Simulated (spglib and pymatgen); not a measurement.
Tm(NiGe)$_{2}$: one structure

This cell was written in a non-standard basis with a shifted origin.

```xyz
5
Lattice="0.5139 -2.8198 -2.8013 2.9669 4.5960 -1.2152 -6.1054 -8.5709 10.3746" Properties=species:S:1:pos:R:3 pbc="T T T"
Ge    -4.3113    -7.8405     7.7061
Ge     1.1223    -1.0089    -1.0409
Ni    -3.7341    -8.4214     5.5298
Ni     0.5451    -0.4280     1.1355
Tm    -3.3349    -5.3128     5.3408
```

Q: Find the space group, the conventional cell and the occupied Wyckoff positions.

A: Tetragonal, point group 4/mmm, Pearson symbol tI10; the primitive cell holds 5 atoms. Sites, in one of the equivalent choices of origin:

Space group I4/mmm (No. 139); a = 4.0078 Å, b = 4.0078 Å, c = 9.6687 Å, α = 90.00°, β = 90.00°, γ = 90.00°

```
atom  site  symmetry       x       y       z
----  ----  --------  ------  ------  ------
Tm      2a     4/mmm  0.0000  0.0000  0.0000
Ni      4d      -4m2  0.0000  0.5000  0.2500
Ge      4e       4mm  0.0000  0.0000  0.3720
```

Structure: Materials Project mp-4195, relaxed with DFT. By spglib and pymatgen, symprec 0.01 Å.
